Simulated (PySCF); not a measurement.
Gas-phase reaction: 3 Si2H5 + 3 O2 → 2 (H2SiO)3 + 3 H

Energies from PySCF (xtb for GFN2), thermal terms from the rigid-rotor harmonic-oscillator model, ideal gas at 1 bar. † marks an energy on the PBE0/def2-TZVP geometry and frequencies; other levels use their own. MP2 and CCSD(T) freeze the core. Open shells (unrestricted): Si2H5 (multiplicity 2), O2 (multiplicity 3), H (multiplicity 2); the rest are closed-shell singlets. GFN2 has no spin-polarisation term. B3LYP is the form with VWN-RPA correlation. Si2H5, (H2SiO)3: computed as isolated molecules; such fragments, hydroxides, amides, oligomers or adducts are transient or little studied in the gas. MP2 isn't extrapolated to the basis-set limit; its ΔH°(298 K) is -2243.5 kJ in def2-SVP and -2536.6 kJ in def2-TZVPP. CCSD(T) isn't extrapolated to the basis-set limit. The harmonic model lacks anharmonicity and excited electronic states, which grow with temperature; levels with a mode under 35 cm⁻¹ are left out. Internal rotation in Si2H5 is treated as a harmonic vibration of one conformer, which makes the entropy rough. Soft modes under 120 cm⁻¹ make the harmonic entropy rough for (H2SiO)3.

ΔH° and ΔS° at 298 K: B3LYP/def2-TZVP† -2206 kJ, -444 J/K; CCSD(T)/def2-SVP† -2086 kJ, -444 J/K; GFN2-xTB -3249 kJ, -448 J/K; HF/def2-TZVP† -2305 kJ, -444 J/K; MP2/def2-SVP† -2244 kJ, -444 J/K.

Problem. With the heat capacities included, give log10 K (1 bar) at 500, 600, 800, 1600, 2000 K from B3LYP/def2-TZVP†, CCSD(T)/def2-SVP†, GFN2-xTB, HF/def2-TZVP†, MP2/def2-SVP†.

Solution. 
```tsv
T (K)	B3LYP/def2-TZVP†	CCSD(T)/def2-SVP†	GFN2-xTB	HF/def2-TZVP†	MP2/def2-SVP†
500	207.3	194.8	316.2	217.6	211.2
600	169.0	158.6	259.7	177.6	172.2
800	121.2	113.4	189.3	127.6	123.6
1600	50.1	46.2	84.4	53.3	51.3
2000	36.0	32.9	63.6	38.6	37.0
```
